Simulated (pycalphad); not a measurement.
CALPHAD calculation (pycalphad, COST 507 light-alloy database (1999)), 1 atm. The database dates from 1999; later assessments differ in places, in temperatures and in the compounds included. Diffusion is slow at the low end, where real alloys seldom reach equilibrium.

Ti-20.34Ta (at.%): equilibrium cooling sequence

| T (°C) | phases above | phases below |
|---|---|---|
| 1903.9 | liquid | bcc + liquid |
| 1820.6 | bcc + liquid | bcc |
| 679.5 | bcc | bcc + hcp |

Changes were sought between steps of 75 K, so a narrower field can be missed.
